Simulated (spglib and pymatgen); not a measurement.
**Gd(BOs)₂ in Fddd**

Space group Fddd, origin choice 1 (No. 70); a = 6.682 Å, b = 8.965 Å, c = 9.846 Å, α = β = γ = 90.00°

| atom | site | symmetry | x | y | z |
|---|---|---|---|---|---|
| Gd | 8a | 222 | 0.0000 | 0.0000 | 0.0000 |
| B | 16f | .2. | 0.0000 | 0.3109 | 0.0000 |
| Os | 16g | ..2 | 0.0000 | 0.0000 | 0.3616 |

### Question
Generate every atomic position in the conventional cell.

### Answer
40 atoms, in fractional coordinates:

| atom | x | y | z |
|---|---|---|---|
| Gd | 0.0000 | 0.0000 | 0.0000 |
| Gd | 0.0000 | 0.5000 | 0.5000 |
| Gd | 0.2500 | 0.2500 | 0.2500 |
| Gd | 0.2500 | 0.7500 | 0.7500 |
| Gd | 0.5000 | 0.0000 | 0.5000 |
| Gd | 0.5000 | 0.5000 | 0.0000 |
| Gd | 0.7500 | 0.2500 | 0.7500 |
| Gd | 0.7500 | 0.7500 | 0.2500 |
| B | 0.0000 | 0.1891 | 0.5000 |
| B | 0.0000 | 0.3109 | 0.0000 |
| B | 0.0000 | 0.6891 | 0.0000 |
| B | 0.0000 | 0.8109 | 0.5000 |
| B | 0.2500 | 0.0609 | 0.7500 |
| B | 0.2500 | 0.4391 | 0.7500 |
| B | 0.2500 | 0.5609 | 0.2500 |
| B | 0.2500 | 0.9391 | 0.2500 |
| B | 0.5000 | 0.1891 | 0.0000 |
| B | 0.5000 | 0.3109 | 0.5000 |
| B | 0.5000 | 0.6891 | 0.5000 |
| B | 0.5000 | 0.8109 | 0.0000 |
| B | 0.7500 | 0.0609 | 0.2500 |
| B | 0.7500 | 0.4391 | 0.2500 |
| B | 0.7500 | 0.5609 | 0.7500 |
| B | 0.7500 | 0.9391 | 0.7500 |
| Os | 0.0000 | 0.0000 | 0.3616 |
| Os | 0.0000 | 0.0000 | 0.6384 |
| Os | 0.0000 | 0.5000 | 0.1384 |
| Os | 0.0000 | 0.5000 | 0.8616 |
| Os | 0.2500 | 0.2500 | 0.6116 |
| Os | 0.2500 | 0.2500 | 0.8884 |
| Os | 0.2500 | 0.7500 | 0.1116 |
| Os | 0.2500 | 0.7500 | 0.3884 |
| Os | 0.5000 | 0.0000 | 0.1384 |
| Os | 0.5000 | 0.0000 | 0.8616 |
| Os | 0.5000 | 0.5000 | 0.3616 |
| Os | 0.5000 | 0.5000 | 0.6384 |
| Os | 0.7500 | 0.2500 | 0.1116 |
| Os | 0.7500 | 0.2500 | 0.3884 |
| Os | 0.7500 | 0.7500 | 0.6116 |
| Os | 0.7500 | 0.7500 | 0.8884 |

The structure is the DFT-relaxed one (GGA, GGA+U or r2SCAN) of Materials Project entry mp-1079837. Worked out with spglib and pymatgen to 0.01 Å.
